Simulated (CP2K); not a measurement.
Cyclobutene has these distinct C atoms: C1 (bonded to 2 C and H) and C3 (bonded to 2 C and 2 H).

```xyz
10

C     1.1019    0.3171   -0.0727
C     0.0350    1.1297   -0.2084
C    -0.9797    0.0195    0.0094
C     0.2658   -0.9293    0.1665
H     2.1805    0.4749   -0.1163
H    -0.0744    2.1976   -0.4025
H    -1.6058    0.1118    0.9094
H    -1.6304   -0.2109   -0.8472
H     0.3419   -1.7172   -0.5975
H     0.3653   -1.3932    1.1593
```

Their partial C K spectra (CP2K XAS_TDP, all-electron GAPW, PBEh(45%), aug-cc-pVDZ, TDA, GW2X-corrected core level, no relativity) are given in random order, each times the number of alike atoms.

Gaussian full width 0.5 eV, oscillator strength per eV, alike atoms added, rows of zeros left out:

```csv
E (eV),curve 1,curve 2
286.50,0.000,0.003
286.75,0.000,0.048
287.00,0.000,0.172
287.25,0.000,0.153
287.50,0.000,0.034
287.75,0.000,0.002
289.50,0.002,0.001
289.75,0.013,0.007
290.00,0.029,0.024
290.25,0.053,0.022
290.50,0.102,0.014
290.75,0.069,0.016
291.00,0.014,0.009
291.25,0.002,0.009
291.50,0.010,0.026
291.75,0.056,0.031
292.00,0.114,0.034
292.25,0.099,0.051
292.50,0.079,0.047
292.75,0.077,0.050
293.00,0.096,0.043
293.25,0.058,0.013
293.50,0.017,0.009
293.75,0.028,0.023
294.00,0.052,0.031
294.25,0.055,0.049
294.50,0.047,0.036
294.75,0.021,0.009
295.00,0.007,0.006
295.25,0.008,0.015
295.50,0.004,0.014
295.75,0.001,0.008
296.00,0.001,0.019
296.25,0.003,0.019
296.50,0.007,0.015
296.75,0.027,0.048
297.00,0.055,0.062
297.25,0.042,0.026
```

Q: Which curve belongs to which atom?

Curve 1: C3 (bonded to 2 C and 2 H), leading line at 290.50 eV (f = 0.018 an atom), ionisation energy 291.87 eV, term value 1.37 eV. Curve 2: C1 (bonded to 2 C and H), leading line at 287.10 eV (f = 0.052 an atom), ionisation energy 291.78 eV, term value 4.68 eV. The leading line of an atom is its first one with 35 % of the strongest within 2.5 eV of its lowest line over the strength cut. A line lies at the core ionisation energy, which rises as an atom loses charge to its neighbours or to a π system, less the term value, which is large for a low π* or σ* orbital with weight on that atom.

The run (CP2K, core-level spectrum, PBEh(45%), all-electron, C4H6, 10 atoms, basis aug-cc-pVDZ) took 20 s on 2 threads of Arm Neoverse V1, shared host.

[Banner, clock and machine lines of the logs are left out without a mark of their own.]

[Logs are printed without paths, hosts, clocks, repeated set-up lines and the standing remarks that a program may print on its own settings, such as how far it seeks lower states.]

[Hosts, paths, dates, database ids (printed as entryN), source tags and the programs' standing remarks are cut or masked in the printed files.]
